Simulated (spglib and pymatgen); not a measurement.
LaIr₅ in P6/mmm

Space group P6/mmm (No. 191); a = b = 5.3907 Å, c = 4.3310 Å, α = β = 90.00°, γ = 120.00°

```json
[
 {"atom": "La", "site": "1a", "symmetry": "6/mmm", "x": "0.0000", "y": "0.0000", "z": "0.0000"},
 {"atom": "Ir", "site": "2c", "symmetry": "-6m2", "x": "0.3333", "y": "0.6667", "z": "0.0000"},
 {"atom": "Ir", "site": "3g", "symmetry": "mmm", "x": "0.5000", "y": "0.5000", "z": "0.5000"}
]
```

In the conventional cell, repeated periodically, the Ir atom at (0.3333, 0.6667, 0.0000) of the first cell is removed; no atom relaxes.

Q: Give the symmetry of the changed crystal and its independent sites.

A: Hexagonal, point group -6m2 (order 12, from 24), Pearson symbol hP5. Geometry alone; nothing is said of energy. Sites in one of the equivalent settings:

Space group P-6m2 (No. 187); a = b = 5.391 Å, c = 4.331 Å, α = β = 90.00°, γ = 120.00°

```
atom  site  symmetry       x       y       z
----  ----  --------  ------  ------  ------
La      1a      -6m2  0.0000  0.0000  0.0000
Ir      1e      -6m2  0.6667  0.3333  0.0000
Ir      3k       mm2  0.5000  0.5000  0.5000
```

The structure is the DFT-relaxed one (GGA, GGA+U or r2SCAN) of Materials Project entry mp-1384. Worked out with spglib and pymatgen to 0.01 Å.
